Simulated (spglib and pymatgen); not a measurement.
Space group P-31c (No. 163); a = 5.174 Å, b = 5.174 Å, c = 9.652 Å, α = 90.00°, β = 90.00°, γ = 120.00°

| atom | site | symmetry | x | y | z |
|---|---|---|---|---|---|
| Tm | 2b | -3.. | 0.0000 | 0.0000 | 0.0000 |
| Cr | 2c | 3.2 | 0.3333 | 0.6667 | 0.2500 |
| Te | 2d | 3.2 | 0.6667 | 0.3333 | 0.2500 |
| O | 12i | 1 | 0.3619 | 0.0102 | 0.3620 |

Q: Which reflections appear in the electron diffraction pattern down [011]?

A: one of each Friedel pair, out to 0.81 1/Å (kinematic intensities, thin crystal, no double diffraction; above 0.5 % of the strongest):

```csv
hkl,g (1/Å),d (Å),I (%)
100,0.223,4.481,1.1
1 -1 1,0.246,4.064,5.1
0 1 -1,0.246,4.064,5.1
1 -2 2,0.439,2.280,8.3
200,0.446,2.240,3.7
2 -2 2,0.492,2.032,37
0 2 -2,0.492,2.032,37
3 -1 1,0.599,1.668,1.4
2 1 -1,0.599,1.668,1.4
3 -2 2,0.626,1.598,34
1 2 -2,0.626,1.598,34
300,0.669,1.494,100
4 -2 2,0.800,1.249,2.8
2 2 -2,0.800,1.249,2.8
4 -1 1,0.811,1.233,0.7
3 1 -1,0.811,1.233,0.7
```

Structure: Materials Project mp-1105987, relaxed with DFT. By spglib and pymatgen, symprec 0.01 Å.
